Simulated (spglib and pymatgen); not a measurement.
Simulated powder pattern, Co Kα, λ = 1.79026 Å (kinematic, ideal powder, no thermal factors, no anomalous dispersion; the 14 strongest lines at most, above 1 %, up to 2θ = 90°):

```json
[
 {"2θ (°)": "29.46", "I/Imax (%)": "14"},
 {"2θ (°)": "29.86", "I/Imax (%)": "23"},
 {"2θ (°)": "32.85", "I/Imax (%)": "100"},
 {"2θ (°)": "36.44", "I/Imax (%)": "28"},
 {"2θ (°)": "36.81", "I/Imax (%)": "41"},
 {"2θ (°)": "37.70", "I/Imax (%)": "28"},
 {"2θ (°)": "40.37", "I/Imax (%)": "61"},
 {"2θ (°)": "44.14", "I/Imax (%)": "20"},
 {"2θ (°)": "47.83", "I/Imax (%)": "23"},
 {"2θ (°)": "53.71", "I/Imax (%)": "29"},
 {"2θ (°)": "58.95", "I/Imax (%)": "17"},
 {"2θ (°)": "65.63", "I/Imax (%)": "20"},
 {"2θ (°)": "68.71", "I/Imax (%)": "16"},
 {"2θ (°)": "78.31", "I/Imax (%)": "17"}
]
```

Which structure gives this pattern?
A. CaGe(PO4)2, C2/c (No. 15), a = 15.9414 Å, b = 5.1713 Å, c = 7.8402 Å, α = γ = 90.00°, β = 116.85°
B. CaMnP2O7, P-1 (No. 2), a = 6.6355 Å, b = 6.6674 Å, c = 6.8194 Å, α = 66.26°, β = 86.18°, γ = 82.37°
C. Al2PH3O7, C2/m (No. 12), a = 13.2734 Å, b = 8.1283 Å, c = 5.1607 Å, α = γ = 90.00°, β = 112.26°
D. Ca2AlP2O9, P2₁/m (No. 11), a = 7.6512 Å, b = 5.6706 Å, c = 8.3156 Å, α = γ = 90.00°, β = 113.03°

D, Ca2AlP2O9, P2₁/m (No. 11), a = 7.6512 Å, b = 5.6706 Å, c = 8.3156 Å, α = γ = 90.00°, β = 113.03°

Other candidates: Al2PH3O7, DFT-relaxed, Materials Project mp-1193864; CaGe(PO4)2, DFT-relaxed, Materials Project mp-1191974; CaMnP2O7, DFT-relaxed, Materials Project mp-18743.

Coordinates from mp-1193850 of the Materials Project (computed, not measured). Analysis: spglib and pymatgen, 0.01 Å.
